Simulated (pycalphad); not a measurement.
Computed with pycalphad from the COST 507 light-alloy database (1999), at 1 atm. The data set is of 1999 and partly superseded. Phase fractions are per mole of atoms.

Give the equilibrium state of Al-84.67Zn (wt.%) at 450 K.

hcp (Zn), fraction 0.684, with 99.81 Zn wt.%; fcc, fraction 0.316, with 10.4 Zn wt.%.

Give the equilibrium state of Al-84.67Zn (wt.%) at 700 K.

liquid, fraction 0.675, with 90.0 Zn wt.%; fcc, fraction 0.325, with 70.9 Zn wt.%.
